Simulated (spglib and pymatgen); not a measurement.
Simulated powder pattern, Cu Kα1, λ = 1.54056 Å (kinematic, ideal powder, no thermal factors, no anomalous dispersion; the 14 strongest lines at most, above 1 %, up to 2θ = 90°):

| 2θ (°) | I/Imax (%) |
|---|---|
| 25.72 | 53 |
| 26.38 | 29 |
| 26.53 | 100 |
| 28.06 | 53 |
| 28.11 | 23 |
| 28.28 | 75 |
| 32.35 | 34 |
| 32.70 | 21 |
| 33.17 | 34 |
| 35.49 | 36 |
| 39.64 | 26 |
| 40.12 | 53 |
| 40.94 | 28 |
| 49.67 | 21 |

Problem. Pick the candidate that matches the pattern.
A) Ba(AgTe)2, Pnma (No. 62), a = 11.0010 Å, b = 4.6449 Å, c = 11.9345 Å, α = β = γ = 90.00°
B) Ba(YTe2)2, Pnma (No. 62), a = 13.8036 Å, b = 4.4914 Å, c = 16.2963 Å, α = β = γ = 90.00°
C) Y5(CoTe)2, Cmcm (No. 63), a = 3.9444 Å, b = 15.2980 Å, c = 15.0142 Å, α = β = γ = 90.00°
D) Ba(YSe2)2, Pnma (No. 62), a = 12.8192 Å, b = 4.2057 Å, c = 15.1876 Å, α = β = γ = 90.00°

Solution. B, Ba(YTe2)2, Pnma (No. 62), a = 13.8036 Å, b = 4.4914 Å, c = 16.2963 Å, α = β = γ = 90.00°

Other candidates: Ba(AgTe)2, DFT-relaxed, Materials Project mp-18501; Ba(YSe2)2, DFT-relaxed, Materials Project mp-1193099; Y5(CoTe)2, DFT-relaxed, Materials Project mp-1207784.

Coordinates from mp-17872 of the Materials Project (computed, not measured). Worked out with spglib and pymatgen to 0.01 Å.
